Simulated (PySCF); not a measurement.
Gas-phase reaction: GaH₂Cl + H = GaH₃ + Cl

Energies from PySCF, thermal terms from the rigid-rotor harmonic-oscillator model, ideal gas at 1 bar. † marks an energy on the PBE0/def2-TZVP geometry and frequencies. MP2 and CCSD(T) freeze the core. Open shells (unrestricted): H (multiplicity 2), Cl (multiplicity 2); the rest are closed-shell singlets. Spin-orbit splitting is ignored; it lowers the true energy and changes the entropy of Cl. B3LYP is the form with VWN-RPA correlation. Ga: all electrons, no relativistic terms. GaH₂Cl, GaH₃: computed as isolated molecules; such fragments, hydroxides, amides, oligomers or adducts are transient or little studied in the gas. MP2 isn't extrapolated to the basis-set limit. CCSD(T) isn't extrapolated to the basis-set limit.

MP2/def2-TZVPP† gives ΔH°(298 K) = 136 kJ.

Task: What do B3LYP/def2-TZVP†, HF/def2-TZVP†, CCSD(T)/def2-TZVPP† give?

Result: B3LYP/def2-TZVP†: 98 kJ; HF/def2-TZVP†: 92 kJ; CCSD(T)/def2-TZVPP†: 105 kJ. For scale, ΔH°(298 K) is 136 kJ at this level, 117 kJ at ωB97M-V/def2-TZVP†, and runs from 81 to 147 kJ over the 20 levels computed.
